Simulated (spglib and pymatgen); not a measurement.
Space group P6₃mc (No. 186); a = b = 3.188 Å, c = 5.290 Å, α = β = 90.00°, γ = 120.00°

| atom | site | symmetry | x | y | z |
|---|---|---|---|---|---|
| B | 2b | 3m. | 0.3333 | 0.6667 | 0.0004 |
| P | 2b | 3m. | 0.3333 | 0.6667 | 0.3746 |

**Question.** Generate every atomic position in the conventional cell.

**Answer.** 4 atoms, in fractional coordinates:

```
atom       x       y       z
----  ------  ------  ------
B     0.3333  0.6667  0.0004
B     0.6667  0.3333  0.5004
P     0.3333  0.6667  0.3746
P     0.6667  0.3333  0.8746
```

The structure is the DFT-relaxed one (GGA, GGA+U or r2SCAN) of Materials Project entry mp-1008559. By spglib and pymatgen, symprec 0.01 Å.
